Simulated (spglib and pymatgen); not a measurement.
Space group C2/m (No. 12); a = 12.157 Å, b = 3.357 Å, c = 5.757 Å, α = 90.00°, β = 115.24°, γ = 90.00°

| atom | site | symmetry | x | y | z |
|---|---|---|---|---|---|
| Ce | 4i | m | 0.3967 | 0.0000 | 0.1966 |
| Mo | 4i | m | 0.1593 | 0.0000 | 0.3240 |
| C | 2a | 2/m | 0.0000 | 0.0000 | 0.0000 |
| C | 4i | m | 0.2524 | 0.0000 | 0.7384 |

Q: Describe the stacking of atomic layers parallel to (110) and the surface mesh of an ideal cut.

A: Surface mesh 5.757 Å × 6.306 Å, angle 114.3°, area 33.09 Å². The stacking repeats (up to a lateral shift) every 3.211 Å. Layers (atoms within 0.1 Å grouped), per mesh:

```tsv
layer	height (Å)	atoms	gap to next (Å)
1	0.00	Ce	0.46
2	0.46	C	0.30
3	0.76	Mo	0.51
4	1.27	C	0.51
5	1.79	Mo	0.30
6	2.08	C	0.46
7	2.55	Ce	0.66
```

The structure is the DFT-relaxed one (GGA, GGA+U or r2SCAN) of Materials Project entry mp-13263. By spglib and pymatgen, symprec 0.01 Å.
